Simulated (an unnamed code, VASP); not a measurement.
## Cross-check of SnGe3O8 between VASP and the unnamed code

One calculation is typed for both programs; each brings its own data sets. How far apart do they land? The cell is generated by rule, not measured, and may not be a known phase. The cell is taken from a series of runs on this material, whose earlier steps may have relaxed, scaled, displaced or heated it; both programs get it as it stands.

Program: the unnamed code. Level of theory: plane waves, with VASP 6.6.1 beside it; LDA. Results are calculated unless marked as measured.

The structure was built from a prototype and need not be the compound's stable phase.

## 1. Starting point

The structure is orthorhombic, space group Cmmm (No. 65). Conventional cell: a = 6.269 Å, b = 6.358 Å, c = 5.905 Å, α = 90.00°, β = 90.00°, γ = 90.00°. Nearest to O lie 2 Ge at 1.87 to 1.88 Å and 1 Sn at 2.01 Å. Nearest to O lie 3 Ge at 1.90 to 1.94 Å. Nearest to O lie 2 Ge at 1.91 Å and 1 Sn at 2.02 Å. Nearest to Ge lie 6 O at 1.88 to 1.91 Å. Nearest to Ge lie 6 O at 1.87 to 1.94 Å. Nearest to Sn lie 6 O at 2.01 to 2.02 Å. Farther neighbours and most contacts between anions are not listed.

Coordinates:

```
O Ge Sn
1.0
     4.46452   -0.03133    0.00000
    -0.03133    4.46452    0.00000
     0.00000    0.00000    5.90498
O Ge Sn
8 3 1
Direct
  0.29967 0.29967 0.01622
  0.29967 0.29967 0.48378
  0.19501 0.80499 0.25000
  0.18172 0.81828 0.75000
  0.70033 0.70033 0.01622
  0.70033 0.70033 0.48378
  0.80499 0.19501 0.25000
  0.81828 0.18172 0.75000
  0.00000 0.00000 0.00679
  0.00000 0.00000 0.49321
  0.50000 0.50000 0.25000
  0.50000 0.50000 0.75000
```

## 2. VASP: relaxation of cell and atoms, LDA

The relaxed volume is the usual yardstick between codes: in a stiff, nearly cubic crystal its relative difference is about their pressure difference at one cell divided by the bulk modulus.

Lines of VASP's logs that name or quote its potential files are left out.

INCAR

```
SYSTEM = SnGe3O8
PREC = Accurate
ENCUT = 600
EDIFF = 1E-07
NELM = 120
ISMEAR = 0
SIGMA = 0.01
LREAL = .FALSE.
ALGO = Normal
GGA = CA
NBANDS = 64
LORBIT = 11
LWAVE = .FALSE.
LCHARG = .FALSE.
ISIF = 3
IBRION = 2
NSW = 80
EDIFFG = -0.005
LASPH = .TRUE.
GGA_COMPAT = .FALSE.
NELMIN = 4
EFERMI = MIDGAP
KPAR = 2
```

POSCAR

```
SnGe3O8
1.0
    4.4645210000     -0.0313280000      0.0000000000
   -0.0313280000      4.4645210000      0.0000000000
    0.0000000000      0.0000000000      5.9049810000
O Ge Sn
8 3 1
Direct
    0.2996670797      0.2996670797      0.0162196966
    0.2996670797      0.2996670797      0.4837802188
    0.1950065494      0.8049934506      0.2499999577
    0.1817174036      0.8182828220      0.7500000423
    0.7003331459      0.7003331459      0.0162196966
    0.7003331459      0.7003331459      0.4837802188
    0.8049934506      0.1950065494      0.2499999577
    0.8182828220      0.1817174036      0.7500000423
    0.0000000000      0.0000000000      0.0067932479
    0.0000000000      0.0000000000      0.4932066674
    0.5000001128      0.5000001128      0.2499999577
    0.5000001128      0.5000001128      0.7500000423
```

KPOINTS

```
Automatic mesh
0
Gamma
6 6 4
0 0 0
```

Potentials, in the order of the species: O, Ge_d and Sn_d (LDA family, release 64).

Run with:

```sh
$ mpirun -np 2 vasp_std
```

Numbers of over 12 decimals in the logs are rounded to 6 here.

Log:

```text
[banner, memory and clock lines left out]
running    2 mpi-ranks, on    1 nodes
 distrk:  each k-point on    1 cores,    2 groups
 distr:  one band on    1 cores,    1 groups

 POSCAR found type information on POSCAR O GeSn
 POSCAR found :  3 types and      12 ions
 LDA part: xc-table for (Slater(with rela. corr.)+CA(PZ))
 , standard interpolation
 POSCAR, INCAR and KPOINTS ok, starting setup
 FFT: planning ... GRIDC
 FFT: planning ... GRID_SOFT
 FFT: planning ... GRID
 WAVECAR not read
 entering main loop
       N       E                     dE             d eps       ncg     rms          rms(c)
DAV:   1     0.177417079998E+04    0.17742E+04   -0.50089E+04  7016   0.433E+03
DAV:   2     0.344620384273E+03   -0.14296E+04   -0.13352E+04  5120   0.126E+03
DAV:   3    -0.562624507498E+02   -0.40088E+03   -0.38918E+03  5432   0.343E+02
DAV:   4    -0.965526238785E+02   -0.40290E+02   -0.39876E+02  6168   0.122E+02
DAV:   5    -0.978084885087E+02   -0.12559E+01   -0.12516E+01  5888   0.222E+01    0.211E+01
DAV:   6    -0.866758409430E+02    0.11133E+02   -0.34875E+01  8144   0.803E+01    0.740E+00
DAV:   7    -0.867037805030E+02   -0.27940E-01   -0.38582E+00  5624   0.844E+00    0.407E+00
DAV:   8    -0.865630327785E+02    0.14075E+00   -0.43474E-01  7248   0.617E+00    0.936E-01
DAV:   9    -0.865395725228E+02    0.23460E-01   -0.85228E-02  7848   0.375E+00    0.199E-01
DAV:  10    -0.865400039497E+02   -0.43143E-03   -0.79587E-03  5920   0.570E-01    0.127E-01
DAV:  11    -0.865399791929E+02    0.24757E-04   -0.50862E-04  7520   0.236E-01    0.341E-02
DAV:  12    -0.865399786359E+02    0.55695E-06   -0.48844E-05  6816   0.917E-02    0.205E-02
DAV:  13    -0.865399773194E+02    0.13166E-05   -0.95051E-06  7488   0.387E-02    0.763E-03
DAV:  14    -0.865399769207E+02    0.39862E-06   -0.21743E-06  7640   0.179E-02    0.212E-03
DAV:  15    -0.865399768983E+02    0.22417E-07   -0.86864E-07  7312   0.710E-03
   1 F= -.86539977E+02 E0= -.86539977E+02  d E =-.865400E+02
[...]
2 F= -.86537814E+02 E0= -.86537814E+02  d E =0.216328E-02
[...]
3 F= -.86542811E+02 E0= -.86542811E+02  d E =-.283364E-02
[...]
4 F= -.86542810E+02 E0= -.86542810E+02  d E =-.283324E-02
[...]
5 F= -.86542845E+02 E0= -.86542845E+02  d E =-.350410E-04
[...]
6 F= -.86542845E+02 E0= -.86542845E+02  d E =-.352169E-04
[...]
7 F= -.86542850E+02 E0= -.86542850E+02  d E =-.469790E-05
 trial-energy change:   -0.000005  1 .order   -0.000005   -0.000016    0.000007
 step:   0.6320(harm=  0.6320)  dis= 0.00019  next Energy=   -86.542851 (dE=-0.549E-05)
 bond charge predicted
       N       E                     dE             d eps       ncg     rms          rms(c)
DAV:   1    -0.865428531230E+02   -0.30287E-05   -0.21162E-04  5720   0.792E-02    0.105E-02
DAV:   2    -0.865428519358E+02    0.11872E-05   -0.95110E-06  6432   0.252E-02    0.631E-03
DAV:   3    -0.865428508647E+02    0.10710E-05   -0.14155E-06  5968   0.112E-02    0.942E-04
DAV:   4    -0.865428509109E+02   -0.46184E-07   -0.61354E-07  5320   0.480E-03
   8 F= -.86542851E+02 E0= -.86542851E+02  d E =-.555127E-05
 curvature:  -0.37 expect dE=-0.521E-06 dE for cont linesearch -0.776E-08
 trial: gam= 0.05770 g(F)=  0.692E-06 g(S)=  0.708E-06 ort = 0.653E-06 (trialstep = 0.844E+00)
 search vector abs. value=  0.154E-05
 reached required accuracy - stopping structural energy minimisation
```

From OUTCAR (step 2):

```text
ion  position               nearest neighbor table
   1  0.300  0.300  0.016-  11 1.87   9 1.88  12 2.01
   2  0.300  0.300  0.484-  11 1.87  10 1.88  12 2.01
   3  0.195  0.805  0.250-  10 1.90   9 1.90  11 1.94
   4  0.182  0.818  0.750-   9 1.91  10 1.91  12 2.02
   5  0.700  0.700  0.016-  11 1.87   9 1.88  12 2.01
   6  0.700  0.700  0.484-  11 1.87  10 1.88  12 2.01
   7  0.805  0.195  0.250-  10 1.90   9 1.90  11 1.94
   8  0.818  0.182  0.750-   9 1.91  10 1.91  12 2.02
   9  0.000  0.000  0.007-   5 1.88   1 1.88   3 1.90   7 1.90   4 1.91   8 1.91  10 2.87
  10  0.000  0.000  0.493-   6 1.88   2 1.88   3 1.90   7 1.90   4 1.91   8 1.91   9 2.87
  11  0.500  0.500  0.250-   5 1.87   6 1.87   1 1.87   2 1.87   3 1.94   7 1.94  12 2.95  12 2.95

  LATTYP: Found a base centered orthorhombic cell.
 ALAT       =     6.2694816652
 B/A-ratio  =     1.0141333797
 C/A-ratio  =     0.9418611163

 Subroutine GETGRP returns: Found  8 space group operations
 (whereof  4 operations were pure point group operations)

The static configuration has the point symmetry C_2v.
 The point group associated with its full space group is D_2h.

 Found     39 irreducible k-points:

   k-points           NKPTS =     39   k-points in BZ     NKDIM =     39   number of bands    NBANDS=     64

   dimension x,y,z NGX =    36 NGY =   36 NGZ =   48
   dimension x,y,z NGXF=    72 NGYF=   72 NGZF=   96

   ENCUT  =  600.0 eV  44.10 Ry    6.64 a.u.   8.92  8.92 11.79*2*pi/ulx,y,z

   NELECT =     104.0000    total number of electrons

 k-points in reciprocal lattice and weights: Automatic mesh
   0.00000000  0.00000000  0.00000000       0.007
   0.16666667  0.00000000  0.00000000       0.028
   0.33333333 -0.00000000  0.00000000       0.028
   0.50000000  0.00000000  0.00000000       0.014
   0.16666667  0.16666667  0.00000000       0.014
   0.33333333  0.16666667  0.00000000       0.028
   0.50000000  0.16666667  0.00000000       0.028
  -0.33333333  0.16666667  0.00000000       0.028
  -0.16666667  0.16666667  0.00000000       0.014
[...]
-0.33333333  0.33333333  0.50000000       0.014
   0.50000000  0.50000000  0.50000000       0.007

 average (electrostatic) potential at core
       1 -69.6487       2 -69.6486       3 -69.3935       4 -69.5885       5 -69.6487
       6 -69.6487       7 -69.3935       8 -69.5885       9 -73.7114      10 -73.7113
      11 -73.7202      12 -99.5084

 E-fermi :   6.5806

 k-point     1 :       0.0000    0.0000    0.0000
  band No.  band energies     occupation
    ...
     48       4.0755      2.00000
     49       4.0967      2.00000
     50       4.9709      2.00000
     51       5.0888      2.00000
     52       5.8576      2.00000
     53       7.3036      0.00000
     54      11.2990      0.00000
     55      11.7003      0.00000
     56      11.9550      0.00000
     57      12.0721      0.00000
    ...

 k-point     2 :       0.1667    0.0000    0.0000
  band No.  band energies     occupation
    ...
     48       4.0739      2.00000
     49       4.2196      2.00000
     50       4.4649      2.00000
     51       5.0487      2.00000
     52       5.6835      2.00000
     53       7.9836      0.00000
     54      11.3308      0.00000
     55      11.7740      0.00000
     56      12.0436      0.00000
     57      12.1512      0.00000
    ...

 k-point     3 :       0.3333   -0.0000    0.0000
  band No.  band energies     occupation
    ...
     48       4.2011      2.00000
     49       4.4677      2.00000
     50       4.4886      2.00000
     51       5.0891      2.00000
     52       5.3156      2.00000
     53       9.2159      0.00000
     54      11.1952      0.00000
     55      11.9281      0.00000
     56      12.0007      0.00000
     57      12.6320      0.00000
    ...

  Total       -0.0090526     -0.0090526     -0.0034919     -0.0000941      0.0000000      0.0000000
  in kB       -0.1226380     -0.1226380     -0.0473062     -0.0012749      0.0000000      0.0000000
  external PRESSURE =      -0.0975274 kB  Pullay stress =       0.0000000 kB

  energy-cutoff  :      600.00
  volume of cell :      118.27
      direct lattice vectors                 reciprocal lattice vectors
     4.469260053 -0.031198961  0.000000000     0.223761590  0.001562032  0.000000000
    -0.031198961  4.469260053  0.000000000     0.001562032  0.223761590  0.000000000
     0.000000000  0.000000000  5.921163045     0.000000000  0.000000000  0.168885740

 POSITION                                       TOTAL-FORCE (eV/Angst)
 -----------------------------------------------------------------------------------
      1.32932      1.32932      0.09598        -0.000683     -0.000683      0.000150
      1.32932      1.32932      2.86460        -0.000683     -0.000683     -0.000150
      0.84741      3.59065      1.48029        -0.000283      0.000283     -0.000000
      0.78657      3.65149      4.44087         0.001215     -0.001215      0.000000
      3.10874      3.10874      0.09598         0.000683      0.000683      0.000150
      3.10874      3.10874      2.86460         0.000683      0.000683     -0.000150
      3.59065      0.84741      1.48029         0.000283     -0.000283     -0.000000
      3.65149      0.78657      4.44087        -0.001215      0.001215      0.000000
      0.00000      0.00000      0.04019        -0.000000      0.000000      0.001465
      0.00000      0.00000      2.92039        -0.000000      0.000000     -0.001465
      2.21903      2.21903      1.48029         0.000000      0.000000      0.000000
      2.21903      2.21903      4.44087         0.000000      0.000000     -0.000000
 -----------------------------------------------------------------------------------
    total drift:                               -0.002207     -0.002207      0.004841

  FREE ENERGIE OF THE ION-ELECTRON SYSTEM (eV)
  ---------------------------------------------------
  free  energy   TOTEN  =       -86.5428509109 eV

  energy  without entropy=      -86.5428509109  energy(sigma->0) =      -86.54285091

 reached required accuracy - stopping structural energy minimisation

 total charge
# of ion       s       p       d       tot
------------------------------------------
    1        1.544   3.546   0.000   5.091
    2        1.544   3.546   0.000   5.091
    3        1.542   3.520   0.000   5.063
    4        1.546   3.525   0.000   5.071
    5        1.544   3.546   0.000   5.091
    6        1.544   3.546   0.000   5.091
    7        1.542   3.520   0.000   5.063
    8        1.546   3.525   0.000   5.071
    9        0.909   1.152  10.441  12.502
   10        0.909   1.152  10.441  12.502
   11        0.909   1.164  10.455  12.529
   12        0.907   1.210  10.455  12.572
--------------------------------------------------
tot         15.987  32.953  41.793  90.734

[... 3 further parts left out ...]
```

The run keeps the 8 symmetry operations of its start, so it cannot find a distortion of lower symmetry.

(Part 1 of 2 ends here.)

[Lines on the potential files, build, host, timing and source positions are cut from VASP's logs without a mark.]

[Logs are printed without paths, hosts, clocks, repeated set-up lines and the standing remarks that a program may print on its own settings, such as how far it seeks lower states.]

[Hosts, paths, dates, database ids (printed as entryN), source tags and the programs' standing remarks are cut or masked in the printed files.]

[VASP runs that did not converge can be left out without a line of their own.]
